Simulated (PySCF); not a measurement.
Gas-phase reaction: Cu₂ + Cl₂ → 2 CuCl

Energies from PySCF, thermal terms from the rigid-rotor harmonic-oscillator model, ideal gas at 1 bar. The comparison is the NASA 1993 polynomial table, which mixes measured and estimated data. After a fit of one offset per element over all species, the range-separated, M06-2X, PBE0/def2-QZVP and CCSD(T)/def2-TZVPP enthalpies, where run, lie to one side of the table for Cu₂ (-17 kJ/mol): a fault of the table's entry, another state or a shared error of the levels is possible; this was not checked at source. † marks an energy on the PBE0/def2-TZVP geometry and frequencies; other levels use their own. MP2 freezes the core. 6-31G* has spherical d functions here. All species are closed-shell singlets. B3LYP is the form with VWN-RPA correlation. Cu: all electrons, no relativistic terms. MP2 isn't extrapolated to the basis-set limit. The table's entry may be an old estimate for Cu₂, CuCl (not checked at source).

```csv
level,"ΔH°(298 K), kJ"
table,-303.2
B3LYP/6-31G*,?
B3LYP/def2-TZVP†,-256.9
BLYP/def2-TZVP†,-227.6
HF/def2-TZVP†,-366.4
M06-2X/def2-TZVP†,?
MP2/def2-SVP†,?
MP2/def2-TZVPP†,-324.3
PBE0/def2-SVP†,?
LDA/def2-TZVP†,-238.6
```

Problem. Some entries are withheld; supply them.

Solution. 
- B3LYP/6-31G*, ΔH°(298 K), kJ: -329.3
- M06-2X/def2-TZVP†, ΔH°(298 K), kJ: -288.4
- MP2/def2-SVP†, ΔH°(298 K), kJ: -340.7
- PBE0/def2-SVP†, ΔH°(298 K), kJ: -309.8
